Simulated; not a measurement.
# A ladder of settings on P-1 (COD entry) HgC4F6, size series (44 atoms)

One fixed geometry of P-1 (COD entry) HgC4F6, size series (44 atoms) is solved on a ladder of settings. A setting counts as converged where the r.m.s. difference of forces stays under 1 % of the r.m.s. force.

Calculated with an electronic-structure code; Kohn-Sham DFT, PBE, PAW (set soft_2), plane waves.

Most raw output is cut from this account.

## 1. The structure

The cell holds 44 atoms: 4 Hg, 16 C and 24 F. Cell: a = 9.912 Å, b = 11.466 Å, c = 6.394 Å, α = 104.6°, β = 109.3°, γ = 107.2°. It derives from HgC4F6 (P-1, COD entry), repeated 2×2×1. P-1 (COD entry) HgC4F6 (cell 4.956, 5.733, 6.394, 104.6, 109.3, 107.2), 2 x 2 x 1 conventional cells; ideal positions.

What the set-up can't give: The cell is under 6 Å thick along one periodic direction, so every atom has periodic images of itself close by, which move with it. No spin–orbit coupling is included, so levels derived from the heavy atoms are approximate.

## 2. Plane-wave single point

This run is the reference for what follows, at a cutoff of 420 eV.

Input file input.yaml:

```yaml
crystal:
  lattice:
    - [9.912, 0.0, 0.0]
    - [-3.38294, 10.95559, 0.0]
    - [-2.11542, -2.33664, 5.56312]
  atoms:
    - { symbol: Hg, position: [0.0, 0.0, 0.0] }
    - { symbol: C, position: [0.1055, 0.0655, 0.8091] }
    - { symbol: C, position: [0.3945, 0.4345, 0.1909] }
    - { symbol: C, position: [0.096, 0.162, 0.7372] }
    - { symbol: C, position: [0.404, 0.338, 0.2628] }
    - { symbol: F, position: [0.19405, 0.00635, 0.7443] }
    - { symbol: F, position: [0.30595, 0.49365, 0.2557] }
    - { symbol: F, position: [0.1653, 0.2052, 0.617] }
[... 32 atom lines left out ...]
    - { symbol: F, position: [0.6653, 0.7052, 0.617] }
    - { symbol: F, position: [0.8347, 0.7948, 0.383] }
    - { symbol: F, position: [0.514, 0.72935, 0.7829] }
    - { symbol: F, position: [0.986, 0.77065, 0.2171] }
kpoints:
  mp_grid: { grid: [2, 1, 3] }
hamiltonian:
  xc: pbe
scf:
  occupations: { method: fermi_dirac, width: 0.025 }
output:
  forces: true
  stress: true
  populations: true
  dos:
    method: { smearing: { sigma: 0.1 } }
    de: 0.1
    projected: { site_lists: { C: [C], F: [F], Hg: [Hg] } }
  eigenvalues: true
  write_density: true
  write_potential: true
  volumetric_format: npy
```

Command:

```bash
$ dft run input.yaml --threads 4 --pin off --max-ram 8192MiB --backend cpu --events-out ev --progress --plain --runs-dir out
```

It took 17 s on 4 threads of Arm Neoverse V2, shared host; peak memory 2.4 GiB; 66 s of CPU time.

Read from the output:

| Item | Value |
| --- | --- |
| free energy | -78637.4902 eV |
| free energy per atom | -1787.2157 eV/atom |
| SCF cycles | 8 |
| pressure | 8.059 GPa |
| r.m.s. force component | 0.6012 eV/Å |
| longest force | 2.123 eV/Å |
| Fermi energy | 5.415 eV |
| gap (highest filled to lowest empty level) | 3.611 eV |
| spilling of the projection | 0.007655 |

The r.m.s. force component of 0.60 eV/Å and the pressure of 8.1 GPa set the scale for the differences below.

## 3. Cutoff 500 eV

The basis is enlarged, to see how much basis error the reference still holds. It goes from 420 to 500 eV.

input.yaml: that of step 2 with these lines changed.

```diff
@@ -16,3 +16,3 @@
   stress: true
-  populations: true
+  populations: intrinsic
   dos:
@@ -22,4 +22,3 @@
   eigenvalues: true
-  write_density: true
-  write_potential: true
-  volumetric_format: npy
+basis:
+  ecutwfc: "500 eV"
```

The job ended after 21 s (4 threads; peak memory 3 GiB).

Forces differ from the reference by 1.6 meV/Å r.m.s., 0.27 % of their size, well within a tolerance of 1 %; the energy by -4.2 meV/atom.

## 4. Cutoff 250 eV

The basis is cut, and this run measures the price in accuracy. It goes from 420 to 250 eV.

input.yaml: that of step 3 with these lines changed.

```diff
@@ -16,5 +16,5 @@
   stress: true
-  populations: intrinsic
+  populations: true
   dos:
-    method: { smearing: { sigma: 0.1 } }
+    method: { smearing: { sigma: 0.15 } }
     de: 0.1
@@ -23,2 +23,2 @@
 basis:
-  ecutwfc: "500 eV"
+  ecutwfc: "250 eV"
```

Run time: 8.4 s. Hardware: 4 threads; peak memory 1.3 GiB.

The program notes that the cutoff lies under the one recommended for these potentials.

Forces differ from the reference by 359 meV/Å r.m.s., 60 % of their size, far over a tolerance of 1 %; the energy by +1959 meV/atom and the pressure by +1.8 GPa. The setting is coarser than the default on purpose.

## 5. Dispersion D4

Semilocal functionals miss long-range dispersion, so a term for it is added. Such a term doesn't depend on the density, so the levels stay.

This step: Kohn-Sham DFT, PBE+D4, PAW (set soft_2), plane waves.

input.yaml: that of step 4 with these lines changed.

```diff
@@ -11,2 +11,3 @@
   xc: pbe
+  dispersion: d4
 scf:
@@ -22,3 +23 @@
   eigenvalues: true
-basis:
-  ecutwfc: "250 eV"
```

It took 17 s on 4 threads; peak memory 2.4 GiB.

Forces differ from the reference by 4.1 meV/Å r.m.s., 0.68 % of their size; the pressure by -1.2 GPa.

## 6. Functional BLYP

BLYP pairs Becke exchange with LYP correlation, a common choice for molecules and liquids; it tends to underbind solids.

This step: Kohn-Sham DFT, BLYP, PAW (set soft_2), plane waves.

input.yaml: that of step 5 with these lines changed.

```diff
@@ -10,4 +10,3 @@
 hamiltonian:
-  xc: pbe
-  dispersion: d4
+  xc: blyp
 scf:
```

Run time: 17 s. Hardware: 4 threads; peak memory 2.4 GiB; 67 s of CPU time.

Forces differ from the reference by 210 meV/Å r.m.s., 35 % of their size; the pressure by +2.0 GPa and the gap by +0.034 eV.

## 7. Another try, on a changed input

The input is spoilt on purpose; the run shows how that looks.

This step: Kohn-Sham DFT, PBE, PAW (set soft_2), plane waves.

Input file input.yaml:

```yaml
crystal:
  lattice:
    - [9.912, 0.0, 0.0]
    - [-3.38294, 10.95559, 0.0]
    - [-2.11542, -2.33664, 5.56312]
  atoms:
    - { symbol: Hg, position: [0.0, 0.0, 0.0] }
    - { symbol: C, position: [0.1055, 0.0655, 0.8091] }
    - { symbol: C, position: [0.3945, 0.4345, 0.1909] }
    - { symbol: C, position: [0.096, 0.162, 0.7372] }
    [... 34 atom lines left out ...]
    - { symbol: F, position: [0.69405, 0.50635, 0.7443] }
    - { symbol: F, position: [0.80595, 0.99365, 0.2557] }
    - { symbol: F, position: [0.6653, 0.7052, 0.617] }
    - { symbol: F, position: [0.8347, 0.7948, 0.383] }
    - { symbol: F, position: [0.514, 0.72935, 0.7829] }
    - { symbol: F, position: [0.986, 0.77065, 0.2171] }
kpoints:
  mp_grid: { grid: [2, 1, 3] }
hamiltonian:
  xc: pbe
scf:
  occupations: { method: fermi_dirac, width: 0.025 }
  max_iter: 60
output:
  forces: true
```

Wall time 64 s (4 threads); peak memory 2 GiB.

Residual by cycle:

cycle, log10 residual and a bar from the least value:
```
        1        3.6 ##############################
        3        2.9 ############################
        5        2.2 ##########################
        6        1.6 ########################
        8        0.4 ####################
       10       -0.6 ##################
       12       -1.0 ################
       14       -2.6 ############
       16       -3.8 ########
       17       -4.3 #######
       19       -5.3 ####
       21       -6.6
```

After 21 cycles the residual stands at 2.7e-7, still falling.

The program's message: “Error: refused after 21 iterations: one_centre_occupation = 3.09e0 (threshold 2.00e0); read on the F atom at site 21 (counted from 0), in its partial waves of l = 2. The loop had accepted its state. T …”

The fault in the input: atoms that overlap (crystal.atoms[21].position = [0.86496634, 0.2948, 0.383]). The fix is to restore the position.

## 8. What each setting buys

Each row is set against the plane-wave reference (Kohn-Sham DFT, PBE, PAW (set soft_2), plane waves; r.m.s. force component 0.601 eV/Å). Energies are set beside the reference only for runs with its functional, potentials and electron count. The program adds a Pulay correction for the finite basis to its stress, so pressure follows the cutoff otherwise than in a code without one. Times are for 4 threads of Arm Neoverse V2, shared host. The reference's time includes grids, which some other runs skip.

```csv
run,"Δ force, r.m.s. (meV/Å)",share of r.m.s. force (%),Δ energy (meV/atom),Δ pressure (GPa),Δ gap (eV),cycles,time,host memory (GiB)
reference,-,-,-,-,-,8,17 s,2.4
cutoff 500 eV,1.63,0.271,-4.24,0.0026,4.0e-4,8,21 s,3.0
cutoff 250 eV,359,59.7,1959,1.78,5.0e-4,9,8.4 s,1.3
dispersion D4,4.08,0.679,-,-1.19,0,8,17 s,2.4
functional BLYP,210,34.9,-,1.97,0.0338,8,17 s,2.4
```

## 9. What the reference run shows

With the settings judged, the reference run is read for its physics.

Length of the force by element:

```csv
element,coordination,atoms,mean length of the force (eV/Å),spread,least,most
C,all,16,0.620,0.276,0.344,0.897
F,all,24,1.05,0.759,0.476,2.12
Hg,all,4,0,0,0,0
```

Löwdin charges by element (they lack the spilled electrons, 0.054 e an atom on average):

```csv
element,coordination,atoms,mean charge (e),spread,least,most
C,all,16,0.186,0.399,-0.214,0.585
F,all,24,-0.210,0.0283,-0.245,-0.176
Hg,all,4,1.11,0,1.11,1.11
```

Density of states as counts of states in windows of 1 eV (from the Fermi level), total and the larger projections:

```csv
from (eV),to (eV),total,F p,C p,Hg d
-14,-13,0.0,0.0,0.0,0.0
-13,-12,16.0,9.6,1.8,0.5
-12,-11,13.9,8.8,2.8,0.7
-11,-10,19.1,11.0,5.0,1.4
-10,-9,23.0,14.1,5.9,2.3
-9,-8,13.2,4.3,1.1,7.7
-8,-7,72.9,45.3,3.6,22.4
-7,-6,25.8,22.4,0.6,2.3
-6,-5,0.0,0.0,0.0,0.0
-5,-4,8.0,2.0,1.2,1.1
-4,-3,8.0,2.8,3.6,0.0
-3,-2,13.1,4.3,8.3,0.2
-2,-1,2.9,0.8,2.0,0.1
-1,1,0.0,0.0,0.0,0.0
1,2,1.9,0.2,0.9,0.0
2,3,11.1,1.2,5.6,0.0
3,4,12.9,1.5,8.2,0.2
4,5,15.6,1.9,5.7,0.4
```

Between -26 and -14 eV lie 16 more states.

The stored curve holds about 232 of the 312 electrons; the rest, give or take the few that broadening carries across the Fermi level, lie in deeper levels below its range.

The levels nearest the highest filled one (over half full), pooled over k-points and spins:

```csv
level less the highest filled one (eV),occupation
-0.165,2
-0.152,2
-0.143,2
-0.131,2
-0.0028,2
0,2
3.61,0
3.66,0
3.83,0
3.84,0
3.87,0
3.90,0
```

Valence density in the ab plane at fractional z = 0.191, with atoms of C and F within 0.2 Å of it. It is the smooth field of the valence electrons, not physical close to the nuclei.

Ten steps, logarithmic in the rise over the least value, from '0' (0 e/Å³) to '9' (10 e/Å³), each cell a mean:
```
3211025787555432110257875554
2100014555665421000145556654
1000001234665310000012346653
3210000124664432100001246644
8520000134556785200001345567
9520000123358995200001233589
5300000111246753000001112467
1000000000012210000000000122
0111000000000001110000000000
1222100000000112221000000001
3332101233211233321012332112
3332113676433333321136764333
3211025787555432110257875554
2100014555665421000145556654
1000001234665310000012346653
3210000124664432100001246644
8520000134556785200001345567
9520000123358995200001233589
5300000111246753000001112467
1000000000012210000000000122
0111000000000001110000000000
1222100000000112221000000001
3332101233211233321012332112
3332113676433333321136764333
```
Columns run along a (9.9 Å), rows up along b (11.5 Å). Atoms in or near the plane, at fractional coordinates: C at (0.39, 0.43), F at (0.49, 0.27), C at (0.39, 0.93), F at (0.49, 0.77), C at (0.89, 0.43), F at (0.99, 0.27), C at (0.89, 0.93), F at (0.99, 0.77).

Electrostatic potential energy in the ab plane at fractional z = 0.191, with atoms of C and F within 0.2 Å of it. With pseudopotentials it is smooth inside the atoms' cores, unlike the true potential.

Ten even steps from '_' (-44 eV) to '@' (9 eV), each cell a mean:
```
%%@@@@@@@@@@##::..----..::##%%@@@@@@@@@@##::..----..::##
@@@@@@@@@@@@@@****==____..##@@@@@@@@@@@@@@****==____..##
@@@@@@@@@@@@@@@@%%**::::**%%@@@@@@@@@@@@@@@@%%**::::**%%
%%@@@@@@@@@@@@@@@@##--..++%%%%@@@@@@@@@@@@@@@@##--..++%%
--##@@@@@@@@@@@@%%++..::==::--##@@@@@@@@@@@@%%++..::==::
..**@@@@@@@@@@@@%%####**..__..**@@@@@@@@@@@@%%####**..__
**@@@@@@@@@@@@@@@@@@@@%%==--**@@@@@@@@@@@@@@@@@@@@%%==--
@@@@@@@@@@@@@@@@@@@@@@@@@@@@@@@@@@@@@@@@@@@@@@@@@@@@@@@@
@@@@@@@@@@@@@@@@@@@@@@@@@@@@@@@@@@@@@@@@@@@@@@@@@@@@@@@@
@@%%%%%%@@@@@@@@@@@@@@@@@@@@@@%%%%%%@@@@@@@@@@@@@@@@@@@@
%%####%%@@@@@@@@@@@@@@@@@@@@%%####%%@@@@@@@@@@@@@@@@@@@@
%%%%%%%%@@@@@@**--++%%%%%%%%%%%%%%%%@@@@@@**--++%%%%%%%%
%%@@@@@@@@@@##::..----..::##%%@@@@@@@@@@##::..----..::##
@@@@@@@@@@@@@@****==____..##@@@@@@@@@@@@@@****==____..##
@@@@@@@@@@@@@@@@%%**::::**%%@@@@@@@@@@@@@@@@%%**::::**%%
%%@@@@@@@@@@@@@@@@##--..++%%%%@@@@@@@@@@@@@@@@##--..++%%
--##@@@@@@@@@@@@%%++..::==::--##@@@@@@@@@@@@%%++..::==::
..**@@@@@@@@@@@@%%####**..__..**@@@@@@@@@@@@%%####**..__
**@@@@@@@@@@@@@@@@@@@@%%==--**@@@@@@@@@@@@@@@@@@@@%%==--
@@@@@@@@@@@@@@@@@@@@@@@@@@@@@@@@@@@@@@@@@@@@@@@@@@@@@@@@
@@@@@@@@@@@@@@@@@@@@@@@@@@@@@@@@@@@@@@@@@@@@@@@@@@@@@@@@
@@%%%%%%@@@@@@@@@@@@@@@@@@@@@@%%%%%%@@@@@@@@@@@@@@@@@@@@
%%####%%@@@@@@@@@@@@@@@@@@@@%%####%%@@@@@@@@@@@@@@@@@@@@
%%%%%%%%@@@@@@**--++%%%%%%%%%%%%%%%%@@@@@@**--++%%%%%%%%
```
Columns run along a (9.9 Å; values clipped at the 3rd and 97th percentile), rows up along b (11.5 Å). Atoms in or near the plane, at fractional coordinates: C at (0.39, 0.43), F at (0.49, 0.27), C at (0.39, 0.93), F at (0.49, 0.77), C at (0.89, 0.43), F at (0.99, 0.27), C at (0.89, 0.93), F at (0.99, 0.77).

Mean Löwdin charges: C +0.19, F -0.21, Hg +1.11 e (they miss 0.77 % of the electrons, so they add up to more than the cell's charge). The largest share in the top eV of filled states is C p (65 % of the projected weight), and in the lowest eV of empty states C p (76 % of the projected weight).

## 10. Structure statistics

These statistics describe the geometry on which the runs were made.

Density 3.99 g/cm³, 13.73 Å³ an atom.

Pair distribution functions g(r), in bins of 0.2 Å:

```csv
r (Å),total,F-F,F-C,F-Hg,C-C,C-Hg,Hg-Hg
1.20,1.22,0.00,3.08,0.00,0.00,0.00,0.00
1.40,3.31,0.00,5.50,0.00,8.55,0.00,0.00
1.60,0.00,0.00,0.00,0.00,0.00,0.00,0.00
1.80,0.00,0.00,0.00,0.00,0.00,0.00,0.00
2.00,0.51,0.00,0.00,0.00,0.00,7.70,0.00
2.20,0.82,1.48,0.97,0.00,0.00,0.00,0.00
2.40,0.73,0.00,1.85,0.00,0.00,0.00,0.00
2.60,0.28,0.94,0.00,0.00,0.00,0.00,0.00
2.80,0.26,0.87,0.00,0.00,0.00,0.00,0.00
3.00,1.11,0.73,0.53,4.61,0.00,3.40,0.00
3.20,1.91,3.55,0.48,3.92,2.10,0.00,0.00
3.40,1.30,1.21,1.72,0.00,1.94,0.00,0.00
3.60,1.38,1.29,1.52,3.23,0.57,0.00,0.00
3.80,1.57,0.92,3.12,0.00,0.50,0.00,0.00
4.00,0.81,0.62,0.95,0.00,0.94,1.85,0.00
4.20,0.61,0.00,0.55,1.15,0.41,3.41,0.00
4.40,0.87,0.86,0.76,2.04,0.00,1.60,0.00
4.60,0.61,0.31,0.71,0.92,1.08,0.00,0.00
4.80,1.03,0.60,1.07,0.00,1.26,3.88,0.00
5.00,1.39,1.87,0.81,2.40,1.81,0.00,4.86
5.20,0.55,1.11,0.19,0.75,0.56,0.00,0.00
5.40,0.79,0.92,0.87,0.00,0.79,1.06,0.00
5.60,0.83,1.18,0.63,0.00,1.22,0.96,0.00
5.80,1.43,1.59,1.05,1.80,2.46,0.00,3.67
6.00,0.78,0.75,0.84,1.11,0.84,0.00,0.00
6.20,0.93,0.43,1.70,0.00,0.59,0.79,0.00
6.40,1.90,1.71,1.84,1.47,2.93,0.74,8.77
6.60,1.34,1.45,1.38,1.39,0.85,1.38,2.69
```

Bonds by pair of elements; cutoffs follow the first minimum of g(r), held within bounds set by covalent radii, and pairs that aren't listed don't count as bonded:

```csv
pair A-B,cutoff (Å),bonds,mean length (Å),spread (Å),shortest (Å),B about A,A about B
F-C,1.62,24,1.32,0.032,1.28,1,1.5
C-C,1.73,8,1.32,0,1.32,1,1
C-Hg,2.33,8,2.00,0,2.00,0.5,2
```

How many atoms have how many bonded neighbours:

```csv
element,mean,1,2,3
C,3,0,0,16
F,1,24,0,0
Hg,2,0,4,0
```

Bond angles (no mean is given where the spread exceeds 20°):

```csv
angle,count,mean (°),spread (°)
C-C-F,24,122,4.1
F-C-Hg,8,118,0
C-C-Hg,8,125,0
F-C-F,8,111,0
C-Hg-C,4,180,0
```

Counting bonds as in the table, all C atoms have 3, all F atoms have 1 and all Hg atoms have 2 bonded neighbours. The C-C-F angle averages 122° with a spread of 4°.

A closer look about F8, which bears the longest force: 11 atoms, nearest first, numbered in the order of the input, with positions taken from that point.

```csv
atom,x,y,z,distance (Å),bonds,Löwdin charge (e),Fx,Fy,Fz (eV/Å)
F8,0.00,0.00,0.00,0.00,1,-0.18,1.31,1.23,-1.13
C4,-0.80,-0.75,0.67,1.28,3,0.58,-0.76,-0.08,0.47
F10,-1.93,-0.12,0.92,2.14,1,-0.21,-0.46,0.02,0.13
C2,-0.53,-1.98,1.07,2.31,3,-0.21,0.17,-0.30,0.02
F6,0.69,-2.48,0.71,2.67,1,-0.25,0.50,-0.11,-0.22
F9,1.87,1.53,-1.30,2.74,1,-0.18,-1.31,-1.23,1.13
F33,-1.15,1.65,-2.22,3.00,1,-0.21,0.46,-0.02,-0.13
F32,3.02,-0.12,0.92,3.16,1,-0.21,-0.46,0.02,0.13
C36,-0.87,-1.97,-2.37,3.20,3,-0.21,-0.17,0.30,-0.02
F17,-1.00,3.00,0.71,3.24,1,-0.25,0.50,-0.11,-0.22
F40,-2.08,-1.47,-2.01,3.25,1,-0.25,-0.50,0.11,0.22
```

The column of bonds counts only the pairs F-C within 1.62 Å, C-C within 1.73 Å, C-Hg within 2.33 Å; other neighbours, such as metal atoms beside each other in a compound, aren't counted, and periodic images can show an atom twice.

## 11. What came out

| Item | Value |
| --- | --- |
| free energy per atom | -1787.2157 eV/atom |
| density | 3.987 g/cm³ |
| pressure | 8.059 GPa |
| r.m.s. force component | 0.6012 eV/Å |
| gap (highest filled to lowest empty level) | 3.611 eV |
| wall time of the 6 DFT runs | 2.4 min |

In words: Tightening the reference moves its forces by 0.27 % with a cutoff of 500 eV, within the tolerance. No finished run tests a denser k-mesh on its own, so convergence there is open. Of the other numerical variants, cutoff 250 eV (60 %) lies over 1 %. Among the changes of functional, dispersion, potentials or spin set against this reference, functional BLYP moves the forces most, by 210 meV/Å r.m.s. (35 %).

The highest filled and lowest empty levels differ by 3.61 eV on the run's k-points; the mesh holds the band edges only if they fold onto it, so the gap at this level can be narrower or closed. Counting bonds as in the table, all C atoms have 3, all F atoms have 1 and all Hg atoms have 2 bonded neighbours.

What to keep in mind: The geometry starts from published positions and isn't relaxed at this level: its force components are 0.60 eV/Å r.m.s. The pressure of 8.1 GPa shows the cell to be compressed for this functional.

[Logs are printed without paths, hosts, clocks, repeated set-up lines and the standing remarks that a program may print on its own settings, such as how far it seeks lower states.]

[Hosts, paths, dates, database ids (printed as entryN), source tags and the programs' standing remarks are cut or masked in the printed files.]
